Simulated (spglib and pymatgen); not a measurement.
```cif
data_Ag6Cl6In12S18
_chemical_formula_sum 'In12 Ag6 S18 Cl6'
_space_group_name_H-M_alt 'R-3m :H'
_space_group_IT_number 166
_space_group_name_Hall '-R 3 2"'
_cell_length_a 7.87678
_cell_length_b 7.87678
_cell_length_c 18.83601
_cell_angle_alpha 90.000
_cell_angle_beta 90.000
_cell_angle_gamma 120.000
loop_
_atom_site_label
_atom_site_type_symbol
_atom_site_symmetry_multiplicity
_atom_site_Wyckoff_symbol
_atom_site_fract_x
_atom_site_fract_y
_atom_site_fract_z
_atom_site_occupancy
In1 In 3 b 0.00000 0.00000 0.50000 1
In2 In 9 e 0.00000 0.50000 0.00000 1
Ag1 Ag 6 c 0.00000 0.00000 0.08571 1
S1 S 18 h 0.18262 0.36525 0.07601 1
Cl1 Cl 6 c 0.00000 0.00000 0.24654 1
```

Q: Do the factor-group analysis of the Γ-point phonons.

A: Point group -3m, 14 atoms in the primitive cell, 42 modes. Γ = 4A1g + A2g + 5Eg + 2A1u + 7A2u + 9Eu. Acoustic: A2u + Eu. IR active: 6A2u + 8Eu. Raman active: 4A1g + 5Eg. Silent: A2g + 2A1u. (Labels as in phonopy's character tables, standard setting.)

The structure is the DFT-relaxed one (GGA, GGA+U or r2SCAN) of Materials Project entry mp-1224076. Worked out with spglib and pymatgen to 0.01 Å.
